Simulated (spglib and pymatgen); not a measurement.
## Mg₂CrB₂Ir₅: a form to analyse

```cif
data_B4Cr2Ir10Mg4
_chemical_formula_sum 'Mg4 Cr2 B4 Ir10'
_space_group_name_H-M_alt 'P4/mbm'
_space_group_IT_number 127
_space_group_name_Hall '-P 4 2ab'
_cell_length_a 9.51561
_cell_length_b 9.51561
_cell_length_c 2.90847
_cell_angle_alpha 90.000
_cell_angle_beta 90.000
_cell_angle_gamma 90.000
loop_
_atom_site_label
_atom_site_type_symbol
_atom_site_symmetry_multiplicity
_atom_site_Wyckoff_symbol
_atom_site_fract_x
_atom_site_fract_y
_atom_site_fract_z
_atom_site_occupancy
Mg1 Mg 4 g 0.32465 0.17535 0.00000 1
Cr1 Cr 2 a 0.00000 0.00000 0.00000 1
B1 B 4 g 0.12520 0.37480 0.00000 1
Ir1 Ir 2 c 0.00000 0.50000 0.50000 1
Ir2 Ir 8 j 0.07292 0.21328 0.50000 1
```

Q: List the strongest reflections for Fe Kα radiation (λ = 1.93735 Å).

A: Simulated powder pattern, Fe Kα, λ = 1.93735 Å (kinematic, ideal powder, no thermal factors, no anomalous dispersion; the 30 strongest lines at most, above 1 %, up to 2θ = 90°):

| 2θ (°) | d (Å) | I/Imax (%) | hkl |
|---|---|---|---|
| 23.49 | 4.758 | 11 | (200) |
| 26.31 | 4.256 | 58 | (210) |
| 33.47 | 3.364 | 9.7 | (220) |
| 37.56 | 3.009 | 59 | (310) |
| 38.91 | 2.908 | 99 | (001) |
| 42.55 | 2.670 | 2.2 | (111) |
| 43.07 | 2.639 | 64 | (320) |
| 45.95 | 2.482 | 1.3 | (201) |
| 47.58 | 2.401 | 40 | (211) |
| 48.06 | 2.379 | 19 | (400) |
| 49.63 | 2.308 | 86 | (410) |
| 51.18 | 2.243 | 12 | (330) |
| 52.24 | 2.200 | 23 | (221) |
| 54.16 | 2.128 | 54 | (420) |
| 55.19 | 2.091 | 100 | (311) |
| 59.42 | 1.954 | 63 | (321) |
| 62.54 | 1.866 | 1.8 | (510) |
| 63.48 | 1.841 | 14 | (401) |
| 64.80 | 1.808 | 58 | (411) |
| 66.10 | 1.776 | 11 | (331) |
| 68.68 | 1.717 | 32 | (421) |
| 70.32 | 1.682 | 1.1 | (440) |
| 72.82 | 1.632 | 1.4 | (530) |
| 80.16 | 1.505 | 19 | (620) |
| 81.36 | 1.486 | 9.6 | (540) |
| 83.53 | 1.454 | 21 | (002) |
| 86.14 | 1.419 | 17 | (630) |
| 88.17 | 1.392 | 7.3 | (601) |
| 89.49 | 1.376 | 5.1 | (212) |

Structure: Materials Project mp-1189317, relaxed with DFT. (spglib and pymatgen; tolerance 0.01 Å.)
